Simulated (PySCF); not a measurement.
Gas-phase reaction: ZnI₂ → Zn + I₂

Method: PySCF energies (xtb for GFN2) plus ideal-gas RRHO corrections (1 bar). † marks an energy on the PBE0/def2-TZVP geometry and frequencies; other levels use their own. MP2 and CCSD(T) freeze the core. All species are closed-shell singlets. I: scalar-relativistic def2 core potential, no spin-orbit coupling. Zn: all electrons, no relativistic terms. MP2 isn't extrapolated to the basis-set limit; its ΔH°(298 K) is 311.7 kJ in def2-SVP and 153.4 kJ in def2-TZVPP. CCSD(T) isn't extrapolated to the basis-set limit; its ΔH°(298 K) is 277.8 kJ in def2-SVP and 145.2 kJ in def2-TZVPP. The harmonic model lacks anharmonicity and excited electronic states, which grow with temperature; levels with a mode under 35 cm⁻¹ are left out. Soft modes under 120 cm⁻¹ make the harmonic entropy rough for ZnI₂.

```json
[
 {"level": "BLYP/def2-TZVP†", "ΔE electronic, kJ": "220", "ΔH°(298 K), kJ": "218", "ΔS°(298 K), J/K": "105", "ΔG°(2500 K), kJ": "-33"},
 {"level": "CCSD(T)/def2-TZVPP†", "ΔE electronic, kJ": "147", "ΔH°(298 K), kJ": "145", "ΔS°(298 K), J/K": "105", "ΔG°(2500 K), kJ": "-106"},
 {"level": "GFN2-xTB", "ΔE electronic, kJ": "276", "ΔH°(298 K), kJ": "274", "ΔS°(298 K), J/K": "92", "ΔG°(2500 K), kJ": "55"},
 {"level": "HF/def2-TZVP†", "ΔE electronic, kJ": "300", "ΔH°(298 K), kJ": "298", "ΔS°(298 K), J/K": "105", "ΔG°(2500 K), kJ": "47"},
 {"level": "M06-2X/def2-TZVP†", "ΔE electronic, kJ": "296", "ΔH°(298 K), kJ": "294", "ΔS°(298 K), J/K": "105", "ΔG°(2500 K), kJ": "43"},
 {"level": "MP2/def2-SVP†", "ΔE electronic, kJ": "313", "ΔH°(298 K), kJ": "312", "ΔS°(298 K), J/K": "105", "ΔG°(2500 K), kJ": "61"},
 {"level": "PBE/def2-SVP", "ΔE electronic, kJ": "286", "ΔH°(298 K), kJ": "284", "ΔS°(298 K), J/K": "105", "ΔG°(2500 K), kJ": "34"},
 {"level": "PBE0/def2-QZVP†", "ΔE electronic, kJ": "284", "ΔH°(298 K), kJ": "283", "ΔS°(298 K), J/K": "105", "ΔG°(2500 K), kJ": "32"},
 {"level": "PBE0/def2-SVP†", "ΔE electronic, kJ": "309", "ΔH°(298 K), kJ": "308", "ΔS°(298 K), J/K": "105", "ΔG°(2500 K), kJ": "57"},
 {"level": "LDA/def2-TZVP†", "ΔE electronic, kJ": "289", "ΔH°(298 K), kJ": "288", "ΔS°(298 K), J/K": "105", "ΔG°(2500 K), kJ": "37"},
 {"level": "ωB97X-V/def2-TZVP†", "ΔE electronic, kJ": "296", "ΔH°(298 K), kJ": "294", "ΔS°(298 K), J/K": "105", "ΔG°(2500 K), kJ": "43"}
]
```
ΔH° is lowest at CCSD(T)/def2-TZVPP† and highest at MP2/def2-SVP†. No reference value is set beside these.
